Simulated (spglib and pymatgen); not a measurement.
# HoBRh3 in Pm-3m

Space group Pm-3m (No. 221); a = b = c = 4.1659 Å, α = β = γ = 90.00°

```json
[
 {"atom": "Ho", "site": "1a", "symmetry": "m-3m", "x": "0.0000", "y": "0.0000", "z": "0.0000"},
 {"atom": "B", "site": "1b", "symmetry": "m-3m", "x": "0.5000", "y": "0.5000", "z": "0.5000"},
 {"atom": "Rh", "site": "3c", "symmetry": "4/mm.m", "x": "0.0000", "y": "0.5000", "z": "0.5000"}
]
```

The cell is strained by -2 % along [111]; perpendicular directions and fractional coordinates are kept.

Q: What space group results, and how do the sites split?

A: Trigonal, point group -3m (order 12, from 48), Pearson symbol hR5. (No energy is implied.) Sites in one of the equivalent settings:

Space group R-3m, hexagonal axes (No. 166); a = b = 5.8914 Å, c = 7.0712 Å, α = β = 90.00°, γ = 120.00°

| atom | site | symmetry | x | y | z |
|---|---|---|---|---|---|
| Ho | 3a | -3m | 0.0000 | 0.0000 | 0.0000 |
| B | 3b | -3m | 0.0000 | 0.0000 | 0.5000 |
| Rh | 9e | .2/m | 0.0000 | 0.5000 | 0.0000 |

Coordinates from mp-3710 of the Materials Project (computed, not measured). Worked out with spglib and pymatgen to 0.01 Å.
